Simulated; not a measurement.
Someone proposes this structure and relaxes it. TiF(CH3)3, start shape: square pyramidal with the centre at the apex.

```xyz
14

Ti     0.5417     0.0000     1.0200
F      2.5098     0.0000     0.1022
C      0.5417     2.1405     0.0218
H      0.5417     2.0360    -1.0632
H     -0.3482     2.6874     0.3337
H      1.4315     2.6874     0.3337
C     -1.5989     0.0000     0.0218
H     -1.4944     0.0000    -1.0632
H     -2.1457    -0.8898     0.3337
H     -2.1457     0.8898     0.3337
C      0.5417    -2.1405     0.0218
H      0.5417    -2.9045     0.7993
H     -0.3482    -2.2532    -0.5976
H      1.4315    -2.2532    -0.5976
```
Charge 0, spin multiplicity 1.

Q: Describe the outcome of relaxing it with B3LYP (VWN5)/def2-TZVP, restricted.

A: After 34 energy evaluations the energy has fallen by 96.5 kcal/mol and the intended bonds are there, in a shape that is tetrahedral. The end point (C3): minimum.

Final geometry:
```xyz
14

Ti     0.2228     0.0177     0.5546
F      0.8844     0.0702     2.2003
C      0.8091     1.6827    -0.5350
H      0.5503     1.5405    -1.5896
H      0.2930     2.5724    -0.1594
H      1.8888     1.8388    -0.4497
C     -1.8508    -0.0254     0.5886
H     -2.2375     0.1398    -0.4227
H     -2.1956    -1.0015     0.9454
H     -2.2425     0.7513     1.2523
C      0.8798    -1.6701    -0.4565
H      0.7369    -2.5663     0.1548
H      0.3173    -1.7802    -1.3898
H      1.9442    -1.5702    -0.6932
```

Bonds are judged by distance (1.2 times the sum of covalent radii, 1.32 for bridging hydrogen, 1.5 where pieces are held stiffly; atoms across a flat four-ring of two O, N, S or halogen bridges, and doubly bridged s-block atoms, are not joined).
